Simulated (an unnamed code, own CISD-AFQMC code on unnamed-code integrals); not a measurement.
C2H2O, SMILES `C1=CO1` (charge 0, multiplicity 1).

Cartesian coordinates (Å):
SMILES: C1=CO1
```xyz
5

C      0.6265    -0.1015     0.1114
C     -0.6298    -0.1350     0.1951
O      0.0145     1.0425     0.8588
H      1.6364    -0.3593    -0.1291
H     -1.6476    -0.4467     0.0895
```
Charge 0, multiplicity 1.

Frozen-core correlation energies in cc-pVDZ at a geometry from B3LYP-D3(BJ)/def2-TZVP, on an HF energy of -151.59423 Ha (<S^2> = 0.00, restricted and unstable towards unrestricted orbitals). Wave-function levels are from the unnamed code, the walk from an own CISD-AFQMC code on the unnamed code integrals (time step 0.005/Ha, trial state from CCSD amplitudes, largest double 0.10).

```json
[
 {"level": "MP2", "correlation energy (mHa)": "-443.7"},
 {"level": "CCSD", "correlation energy (mHa)": "-461.9"},
 {"level": "CCSD(T)", "correlation energy (mHa)": "-479.4"},
 {"level": "CCSDT(Q)", "correlation energy (mHa)": "-481.8"}
]
```

What correlation energy does phaseless AFQMC give, and where does it lie among these levels?

-480.3 ± 0.4 mHa (one standard error). AFQMC minus each level: MP2 -36.6 mHa, CCSD -18.4 mHa, CCSD(T) -0.8 mHa, CCSDT(Q) +1.5 mHa.
